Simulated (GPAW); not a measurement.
**Near-edge structure at the N K edge of rock-salt (TiN)₁₋ₓ(TaN)ₓ at x = 0.125**

What does the N K edge look like in rock-salt (TiN)₁₋ₓ(TaN)ₓ at x = 0.125?

Calculated with GPAW 26.7.0; X-ray absorption from dipole matrix elements to empty bands, plane-wave PAW LDA, without spin-orbit coupling.

### 1. The starting structure

The cell holds 16 atoms: 7 Ti, 8 N and 1 Ta. Its edges and angles: a = 6.014 Å, b = 6.014 Å, c = 6.014 Å, α = 60.0°, β = 60.0°, γ = 60.0°. 16-atom rock-salt cell, 1 of 8 Ti sites taken by Ta at random, lattice constants typed for the ends and interpolated (Vegard).

### 2. Relaxation

Bond lengths around the absorber set the edge shape, so the atoms are relaxed before any spectrum.

File relax.py:

```python
import numpy as np
from ase import Atoms
from ase.parallel import parprint, paropen
from gpaw import GPAW, PW, FermiDirac, Mixer, MixerDif, setup_paths
from ase.optimize import BFGS

atoms = Atoms('TiNTiNTiNTiNTiNTiNTaNTiN',
    cell=[[0, 4.2525, 4.2525],
     [4.2525, 0, 4.2525],
     [4.2525, 4.2525, 0]],
    scaled_positions=[[0.997484, 0.99613, 0.999587],
     [0.749456, 0.251174, 0.251446],
     [0.996997, 0.001331, 0.498522],
     [0.750076, 0.246027, 0.748092],
     [0.003347, 0.501991, 0.00156],
     [0.748386, 0.747514, 0.253209],
     [0.000292, 0.498935, 0.50001],
     [0.751503, 0.748662, 0.748066],
     [0.502887, 0.00018, 0.002132],
     [0.250668, 0.248136, 0.247948],
     [0.496957, 0.000801, 0.500136],
     [0.251288, 0.247651, 0.753005],
     [0.499559, 0.498376, 0.000624],
     [0.249779, 0.753159, 0.248055],
     [0.499836, 0.500786, 0.500131],
     [0.246782, 0.751829, 0.74854]],
    pbc=True)
atoms.calc = GPAW(legacy_gpaw=True, mode=PW(500, force_complex_dtype=True), xc='LDA', setups={},
    kpts={'size': (5, 5, 5), 'gamma': True}, occupations=FermiDirac(0.08),
    charge=0, mixer=Mixer(0.1, 5, 50), maxiter=150,
    convergence={'density': 0.0001, 'eigenstates': 1e-6}, txt='relax.txt')
steps = []
opt = BFGS(atoms, logfile='-')
opt.attach(lambda: steps.append([atoms.get_potential_energy(), float(np.linalg.norm(atoms.get_forces(), axis=1).max())]))
done = opt.run(fmax=0.05, steps=30)
out = dict(done=bool(done), steps=steps, frac=atoms.get_scaled_positions().tolist())
import json
with paropen('out.json', 'w') as f:
    json.dump(out, f)
```

On the command line:

```
$ OMP_NUM_THREADS=1 mpirun -n 4 gpaw python relax.py
```

Numbers of over 12 decimals in the logs are rounded to 6 here.

The program printed:

```text
Input parameters:
  convergence: {density: 0.0001,
                eigenstates: 1e-06}
  kpts: {gamma: True,
         size: (5, 5, 5)}
  maxiter: 150
  mixer: {backend: pulay,
          beta: 0.1,
          method: separate,
          nmaxold: 5,
          weight: 50}
  mode: {ecut: 500.0,
         force_complex_dtype: True,
         name: pw}
  occupations: {fixmagmom: False,
                name: fermi-dirac,
[...]
Forces in eV/Ang:
[...]
14 Ti   -0.00728   -0.00764   -0.01554
 15 N    -0.01379   -0.01127    0.01080
Step     Time          Energy          fmax
BFGS:    0 02:04:12     -161.837771        0.378317
BFGS:    1 02:05:40     -161.848923        0.295411
BFGS:    2 02:07:08     -161.866917        0.090241
BFGS:    3 02:08:11     -161.867957        0.075863
BFGS:    4 02:09:23     -161.870047        0.059090
BFGS:    5 02:10:44     -161.870427        0.040377
[key lines of the parts left out:]
Converged after 9 iterations.
Dipole moment: (0.170687, 0.061724, 0.277421) |e|*Ang
Free energy:   -161.870427
Fermi level: 12.58304
```

The job ended after 10 min (4 MPI ranks of Arm Neoverse V2, shared host; peak memory 0.46 GiB).

In 5 steps the energy fell by 32 meV (energies extrapolated to zero smearing) and the largest force to 0.040 eV/Å. Atom 5 (Ti; the text counts from 1, the script from 0) is among those that moved most, by 0.04 Å.

### 3. Ground state of the crystal

A plain self-consistent run shows whether there is a gap, which decides the set-up of the core-hole run.

File scf.py:

```python
import numpy as np
from ase import Atoms
from ase.parallel import parprint, paropen
from gpaw import GPAW, PW, FermiDirac, Mixer, MixerDif, setup_paths
from gpaw.test import gen
setup_paths.insert(0, '.')
gen('N', name='nch1s', xcname='LDA', corehole=(1, 0, 0), write_xml=True)
from gpaw.mpi import world
world.barrier()

atoms = Atoms('TiNTiNTiNTiNTiNTiNTaNTiN',
    cell=[[0, 4.2525, 4.2525],
     [4.2525, 0, 4.2525],
     [4.2525, 4.2525, 0]],
    scaled_positions=[[0.0000377, 0.9994591, 0.9999069],
     [0.751083, 0.2478768, 0.2516375],
     [0.9993367, 0.9994632, 0.4999984],
     [0.7512153, 0.2480812, 0.7486682],
     [0.000331, 0.4991957, 0.9998486],
     [0.7498811, 0.7497623, 0.249611],
     [0.9995103, 0.4996075, 0.5000766],
     [0.7512325, 0.7512765, 0.7485529],
     [0.4993584, 0.9998606, 0.9999857],
     [0.2484526, 0.2482191, 0.2513446],
     [0.4993121, 0.9994518, 0.5002477],
     [0.2496209, 0.2496962, 0.7498112],
     [0.499708, 0.4995328, 0.0004167],
     [0.2482076, 0.7504964, 0.2518593],
     [0.4998577, 0.4997222, 0.5001669],
     [0.2481654, 0.750886, 0.7488823]],
    pbc=True)
atoms.calc = calc = GPAW(legacy_gpaw=True, mode=PW(500, force_complex_dtype=True), xc='LDA', setups={1: 'nch1s'},
    kpts={'size': (4, 4, 4), 'gamma': True}, occupations=FermiDirac(0.05),
    charge=0, mixer=Mixer(0.1, 5, 50), maxiter=150,
    convergence={'density': 0.0001, 'eigenstates': 1e-6}, txt='scf.txt')
energy = atoms.get_potential_energy() + calc.get_reference_energy()
ef = calc.get_fermi_level()
out = dict(energy=energy, fermi=ef, forces=atoms.get_forces().tolist())
parprint(f'all-electron energy {energy:.4f} eV, Fermi level {ef:.4f} eV')
ev = np.array([[calc.get_eigenvalues(k, s) for k in range(len(calc.get_ibz_k_points()))] for s in range(calc.get_number_of_spins())])
out['homo'], out['lumo'], out['counts'] = ev[ev < ef].max(), ev[ev > ef].min(), sorted(set((ev < ef).sum((0, 2)).tolist()))
out['filled'] = (ev[:, 0] < ef).sum(1).tolist()
import json
with paropen('out.json', 'w') as f:
    json.dump(out, f)
```

On the command line:

```
$ OMP_NUM_THREADS=1 mpirun -n 4 gpaw python scf.py
```

The program printed:

```text
Input parameters:
  convergence: {density: 0.0001,
                eigenstates: 1e-06}
  kpts: {gamma: True,
         size: (4, 4, 4)}
  maxiter: 150
  mixer: {backend: pulay,
          beta: 0.1,
          method: separate,
          nmaxold: 5,
          weight: 50}
  mode: {ecut: 500.0,
         force_complex_dtype: True,
         name: pw}
  occupations: {fixmagmom: False,
                name: fermi-dirac,
                width: 0.05}
  setups: {1: nch1s}

Initialize ...

[... PAW data sets ...]

Reference energy: -597906.958546  # eV

Spin-paired calculation

[... convergence settings ...]
Symmetries present (total): 1
  [... symmetry matrices ...]

64 k-points: 4 x 4 x 4 Monkhorst-Pack grid + [1/8,1/8,1/8]
36 k-points in the irreducible part of the Brillouin zone
       k-points in crystal coordinates                weights
   0:     0.00000000    0.00000000    0.00000000          1/64
   1:     0.00000000    0.00000000    0.25000000          2/64
   2:     0.00000000    0.00000000    0.50000000          1/64
   3:     0.00000000    0.25000000   -0.25000000          2/64
   4:     0.00000000    0.25000000    0.00000000          2/64
   5:     0.00000000    0.25000000    0.25000000          2/64
   6:     0.00000000    0.25000000    0.50000000          2/64
   7:     0.00000000    0.50000000    0.00000000          1/64
   8:     0.00000000    0.50000000    0.25000000          2/64
   9:     0.00000000    0.50000000    0.50000000          1/64
          ...
  35:     0.50000000    0.50000000    0.50000000          1/64

Wave functions: Plane wave expansion
  Cutoff energy: 500.000 eV
  Number of coefficients (min, max): 3839, 3928
  Pulay-stress correction: 0.000000 eV/Ang^3 (de/decut=0.000000)
  Using FFTW library
  Wavefunction extrapolation:
    Improved wavefunction reuse through dual PAW basis

Occupation numbers: Fermi-Dirac:
  width: 0.0500  # eV

Eigensolver
   Davidson(niter=2)

Densities:
  Coarse grid: 32*32*32 grid
  Fine grid: 64*64*64 grid
  Total Charge: 0.000000

Density mixing:
  Method: separate
  Backend: pulay
  Linear mixing parameter: 0.1
  old densities: 5
  Width of damping distribution: 1.1
  Damping of long wavelength oscillations: 50

[... Hamiltonian set-up ...]
Number of atoms: 16
Number of atomic orbitals: 136
Number of bands in calculation: 87
Number of valence electrons: 137
Bands to converge: occupied

... initialized

Initializing position-dependent things.

Density initialized from atomic densities
Creating initial wave functions:
  87 bands from LCAO basis set

                    Ti

               Ti   N     Ti

              N    Ti
               N
         N    Ti   N    Ti

       Ta    N
              N    Ti
       N

Atomic positions and initial magnetic moments

Positions:
   0 Ti     8.502304    4.252264    4.250360    ( 0.0000,  0.0000,  0.0000)
   1 N      2.124185    4.264069    4.248077    ( 0.0000,  0.0000,  0.0000)
   2 Ti     6.376460    6.375923    8.499897    ( 0.0000,  0.0000,  0.0000)
   3 N      4.238677    6.378255    4.249508    ( 0.0000,  0.0000,  0.0000)
   4 Ti     6.374686    4.253264    2.124237    ( 0.0000,  0.0000,  0.0000)
   5 N      4.249835    4.250340    6.377234    ( 0.0000,  0.0000,  0.0000)
   6 Ti     4.251157    6.376993    6.374998    ( 0.0000,  0.0000,  0.0000)
[...]
13 N      4.262518    2.126534    4.246989    ( 0.0000,  0.0000,  0.0000)
  14 Ti     4.252028    4.252605    4.250714    ( 0.0000,  0.0000,  0.0000)
  15 N      6.377765    4.239945    4.248466    ( 0.0000,  0.0000,  0.0000)

Unit cell:
           periodic     x           y           z      points  spacing
  1. axis:    yes    0.000000    4.252500    4.252500    32     0.1534
  2. axis:    yes    4.252500    0.000000    4.252500    32     0.1534
  3. axis:    yes    4.252500    4.252500    0.000000    32     0.1534

  Lengths:   6.013943   6.013943   6.013943
  Angles:   60.000000  60.000000  60.000000

Effective grid spacing dv^(1/3) = 0.1674

iter:   1  -176.453839
iter:   2  -167.564211   -0.43  -0.99
iter:   3  -161.051075   +0.31  -1.11
iter:   4  -161.653545   -0.46  -1.59
iter:   5  -164.229746   -0.58  -1.60
iter:   6  -161.798804   -0.43  -1.38
iter:   7  -161.953669   -1.07  -2.30
iter:   8  -162.325361   -1.17  -2.14
iter:   9  -161.707928   -1.42  -1.89
iter:  10  -161.715457   -1.98  -2.51
iter:  11  -161.722821c  -2.30  -2.81
iter:  12  -161.754902c  -2.13  -2.88
iter:  13  -161.721950c  -2.93  -2.51
iter:  14  -161.723087c  -4.25  -3.21
iter:  15  -161.721442c  -3.15  -3.11
iter:  16  -161.721330c  -4.70  -3.22
iter:  17  -161.721655c  -4.08  -3.31
[...]
iter:  21  -161.721309c  -4.02  -3.38
iter:  22  -161.721343c  -5.26  -3.99
iter:  23  -161.721442c  -5.22  -4.23c
iter:  24  -161.721344c  -5.46  -3.86
iter:  25  -161.721335c  -5.60  -4.35c
iter:  26  -161.721337c  -6.32c -4.62c

Converged after 26 iterations.

Dipole moment: (0.170663, 0.061901, 0.277736) |e|*Ang

Energy contributions relative to reference atoms: (reference = -597906.958546)

Kinetic:       +111.186935
Potential:     -115.290322
External:        +0.000000
XC:            -156.442653
Entropy (-ST):   -0.072725
Local:           -1.138935
SIC:             +0.000000
--------------------------
Free energy:   -161.757700
Extrapolated:  -161.721337

Showing only first 2 kpts
 Kpt  Band  Eigenvalues  Occupancy
  0    66     10.23742    2.00000
  0    67     11.74587    2.00000
  0    68     11.74597    2.00000
  0    69     11.74602    2.00000

  1    66     10.45014    2.00000
  1    67     12.12928    1.99810
  1    68     12.12937    1.99810
  1    69     12.34621    1.86439

Fermi level: 12.47726

No gap
No difference between direct/indirect transitions

Forces in eV/Ang:
  0 Ti    0.00156   -0.00675   -0.01178
  1 N     0.00493    0.02730    0.01738
  2 Ti   -0.00496    0.01529    0.02120
  3 N    -0.02494   -0.00526   -0.00225
  4 Ti    0.01467   -0.01378   -0.00214
  5 N     0.01039    0.01189   -0.02101
  6 Ti   -0.00470    0.01148    0.00324
[...]
13 N     0.04552   -0.01412    0.03346
 14 Ti   -0.00506   -0.01072   -0.01664
 15 N    -0.01174   -0.03821    0.01219
Scalar-relativistic atomic LDA calculation for N (Nitrogen, Z=7)
Core hole in 1s state (1s occupation: 2.0)
300 radial gridpoints.
|------------------------------------------------|
|------------------------------------------------|
[... the atom generator's iteration count ...]

Energy contributions:
-------------------------
Kinetic:      +53.816217
XC:            -6.142385
Potential:   -101.727472
-------------------------
Total:        -54.053639

state      eigenvalue         ekin         rmax
-----------------------------------------------
1s^2.0 :   -14.019608    21.782698        0.149
2s^2.0 :    -0.676924     2.368146        1.016
2p^3.0 :    -0.265967     1.838177        0.965
-----------------------------------------------
(units: Bohr and Hartree)

Generating PAW setup
Kinetic energy of the core from tauc = 43.592016
Cutoffs:
rc(s)=1.140
rc(p)=1.000
rc(d)=1.090
rc(vbar)=1.120
rc(comp)=1.090
rc(nct)=1.140

Kinetic energy of the core states: 43.565395
Charge: 0.0
Core electrons: 2.0
Valence electrons: 5.0
Pseudo-core charge: 0.013034
Shape function alpha=8.417
Pseudo-electron charge 5.012684
state    eigenvalue         norm
--------------------------------
2s(2) :    -0.676924     1.071713
*s    :     0.323076
2p(3) :    -0.265967     0.952074
*p    :     0.734033
*d    :     0.000000
--------------------------------

Diagonalizing with gridspacing h=0.050

state   all-electron     PAW
-------------------------------
2s:      -0.676924    -0.677975
2p:      -0.265967    -0.268121
*d:                    0.048644
*f:                    0.076426
-------------------------------
all-electron energy -598068.6799 eV, Fermi level 12.4773 eV
```

Run time: 2.5 min. Hardware: 4 MPI ranks; peak memory 0.4 GiB; 10 min of CPU time.

The mesh shows no gap, so the system is treated as a metal and the core electron is put at the Fermi level (neutral cell).

### 4. Reference energy of the cell

The photon energy needs a difference of total energies, so the cell and mesh of the coming hole run are first run without a hole.

Edit scf.py of step 3 so:

```diff
@@ -32,3 +32,3 @@
 atoms.calc = calc = GPAW(legacy_gpaw=True, mode=PW(500, force_complex_dtype=True), xc='LDA', setups={1: 'nch1s'},
-    kpts={'size': (4, 4, 4), 'gamma': True}, occupations=FermiDirac(0.05),
+    kpts={'size': (5, 5, 5), 'gamma': True}, occupations=FermiDirac(0.1),
     charge=0, mixer=Mixer(0.1, 5, 50), maxiter=150,
```

The program printed:

```text
Input parameters:
  convergence: {density: 0.0001,
                eigenstates: 1e-06}
  kpts: {gamma: True,
         size: (5, 5, 5)}
  maxiter: 150
  mixer: {backend: pulay,
          beta: 0.1,
          method: separate,
          nmaxold: 5,
          weight: 50}
  mode: {ecut: 500.0,
         force_complex_dtype: True,
         name: pw}
  occupations: {fixmagmom: False,
                name: fermi-dirac,
[...]
2s(2) :    -0.676924     1.071713
*s    :     0.323076
2p(3) :    -0.265967     0.952074
*p    :     0.734033
*d    :     0.000000
--------------------------------

Diagonalizing with gridspacing h=0.050

state   all-electron     PAW
-------------------------------
2s:      -0.676924    -0.677975
2p:      -0.265967    -0.268121
*d:                    0.048644
*f:                    0.076426
-------------------------------
all-electron energy -598068.7456 eV, Fermi level 12.5749 eV
[key lines of the parts left out:]
Converged after 21 iterations.
Dipole moment: (0.170675, 0.061639, 0.277379) |e|*Ang
Free energy:   -161.919498
Fermi level: 12.57488
```

The job ended after 3.6 min (4 MPI ranks; peak memory 0.46 GiB).

Reference energy: -598068.746 eV with the cores included.

[end of part 1 of 3]

[Banner, clock and machine lines of the logs are left out without a mark of their own.]

[Logs are printed without paths, hosts, clocks, repeated set-up lines and the standing remarks that a program may print on its own settings, such as how far it seeks lower states.]

[Hosts, paths, dates, database ids (printed as entryN), source tags and the programs' standing remarks are cut or masked in the printed files.]

[Lists of maxima count a maximum above −3 eV only where it reaches 4 % of the highest in the window and stands out from its surroundings by 2 % of it (1.5 % where it reaches 55 %); shoulders and weaker maxima are passed over, and of the rest the first, up to two pre-edge ones and the few strongest are named.]
